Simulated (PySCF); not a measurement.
Gas-phase reaction: 3 Ge3H8 + 2 HCl → GeH2Cl2 + 4 Ge2H6

Computed with PySCF and rigid-rotor harmonic-oscillator thermochemistry at 1 bar. † marks an energy on the PBE0/def2-TZVP geometry and frequencies; other levels use their own. MP2 freezes the core. All species are closed-shell singlets. Ge: all electrons, no relativistic terms. MP2 isn't extrapolated to the basis-set limit.

| level | ΔH°(298 K), kJ |
|---|---|
| BLYP/def2-TZVP† | -81 |
| MP2/def2-SVP† | -72 |
| MP2/def2-TZVPP† | (withheld) |
| PBE/def2-SVP | -78 |
| PBE/def2-TZVP† | (withheld) |
| ωB97M-V/def2-TZVP† | -78 |
| ωB97X-V/def2-TZVP† | (withheld) |

Fill in the missing entries.


- MP2/def2-TZVPP†, ΔH°(298 K), kJ: -60
- PBE/def2-TZVP†, ΔH°(298 K), kJ: -66
- ωB97X-V/def2-TZVP†, ΔH°(298 K), kJ: -81
